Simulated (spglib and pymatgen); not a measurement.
# SiO2 in Imma

Space group Imma (No. 74); a = 5.247 Å, b = 9.554 Å, c = 8.883 Å, α = β = γ = 90.00°

```csv
atom,site,symmetry,x,y,z
Si,8h,m..,0.0000,0.5846,0.1551
O,4e,mm2,0.0000,0.7500,0.1193
O,8g,.2.,0.2500,0.5432,0.2500
O,4a,2/m..,0.0000,0.0000,0.0000
```

**Question.** Decompose the zone-centre vibrations into irreducible representations and say which are IR or Raman active.

**Answer.** Point group mmm, 12 atoms in the primitive cell, 36 modes. Γ = 4Ag + 3B1g + 3B2g + 5B3g + 3Au + 7B1u + 6B2u + 5B3u. Acoustic: B1u + B2u + B3u. IR active: 6B1u + 5B2u + 4B3u. Raman active: 4Ag + 3B1g + 3B2g + 5B3g. Silent: 3Au. (Labels as in phonopy's character tables, standard setting.)

**Question.** Can this crystal be polar, piezoelectric or chiral, and how many independent tensor components has it?

**Answer.** 
| Property | Value |
|---|---|
| Point group | mmm |
| Centre of inversion | yes |
| Chiral (Sohncke) group | no |
| Spontaneous polarisation | forbidden |
| Dielectric tensor | 3 independent; non-zero ε11, ε22, ε33 |
| Piezoelectric tensor | all zero |
| Elastic tensor | 9 independent; non-zero C11, C12, C13, C22, C23, C33, C44, C55, C66 |

(Cartesian frame: a along x, b in the xy plane; Voigt indices.)

Coordinates from mp-600000 of the Materials Project (computed, not measured). Analysis: spglib and pymatgen, 0.01 Å.
